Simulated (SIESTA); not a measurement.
SIESTA 5.4.2, DFT, PBE, numerical atomic orbitals DZP, PseudoDojo PBE standard norm-conserving (rewritten from UPF to PSML): Rb2ScAgF6 (from the phase in space group 225, mp-1110600) (F6ScRb2Ag), 10 atoms. Basis and mesh were picked for this test and aren't claimed converged.

| Quantity | Result |
|---|---|
| cell | 6.35, 6.35, 6.35 Å; 60, 60, 60° |
| task | scf |
| k mesh | 4×4×4 |
| PAO.BasisSize | DZP |
| PAO.EnergyShift | 0.01 Ry |
| MeshCutoff | 300 Ry |
| ElectronicTemperature | 300 K |
| MaxSCFIterations | 200 |
| SCF.DM.Tolerance | 0.0001 |
| Diag.ParallelOverK | true |
| SolutionMethod | diagon (default) |
| Diag.Algorithm | Divide-and-Conquer (default) |
| SCF.H.Tolerance | 0.001 eV (default) |
| k-points | 44 |
| basis orbitals | 134 |
| electrons | 90 |
| real-space mesh | 60×60×60 |

Settings of this run: SCF.Mixer.Method = Pulay, SCF.Mixer.Weight = 0.02, SCF.Mixer.History = 6, SCF.Mix = Hamiltonian, SCF.Mixer.Variant = stable, SCF.Mixer.Restart = 0; 2 ranks.

| iteration | FreeEng (eV) | dDmax | dHmax (eV) |
|---|---|---|---|
| 1 | -11030.891547 | 1.395657 | 14.838099 |
| 2 | -11031.832048 | 0.037096 | 13.804567 |
| 3 | -11038.577914 | 0.540321 | 1.605905 |
| 4 | -11038.671489 | 0.083131 | 1.157134 |
| 5 | -11038.733235 | 0.035022 | 0.703838 |
| 6 | -11038.747940 | 0.086954 | 1.165800 |
| 7 | -11038.753188 | 0.002561 | 1.150581 |
| 8 | -11038.784324 | 0.072342 | 0.299473 |
| 9 | -11038.785161 | 0.016165 | 0.071134 |
| 10 | -11038.785392 | 0.004030 | 0.111365 |
| 11 | -11038.785819 | 0.001784 | 0.049965 |
| 12 | -11038.785861 | 0.002536 | 0.004070 |
| 13 | -11038.785861 | 0.000018 | 0.004302 |
| 14 | -11038.785861 | 0.000016 | 0.004614 |
| 15 | -11038.785861 | 0.000065 | 0.003443 |
| 16 | -11038.785861 | 0.000009 | 0.003278 |
| 17 | -11038.785861 | 0.000031 | 0.003364 |
| 18 | -11038.785862 | 0.000150 | 0.001189 |
| 19 | -11038.785862 | 0.000033 | 0.001184 |
| 20 | -11038.785862 | 0.000004 | 0.001201 |
| 21 | -11038.785862 | 0.000041 | 0.000098 |

It converged after 21 SCF iterations.

Question: Which change of one setting makes this cycle converge in far fewer steps?

Answer: One answer among several that fit: SCF.Mixer.Weight = 0.35 (8 SCF iterations) or SCF.Mixer.Weight = 0.8 (9 SCF iterations) or SCF.Mixer.Weight = 0.5 (9 SCF iterations) or SCF.Mixer.Weight = 0.25 (10 SCF iterations), all else kept. The other changes of this size gave: SCF.Mixer.Weight = 0.05 (18). The first change moves the result by: energy equal as printed, forces (largest component) 0.0011 meV/Å, pressure equal as printed. Counts are of single runs.
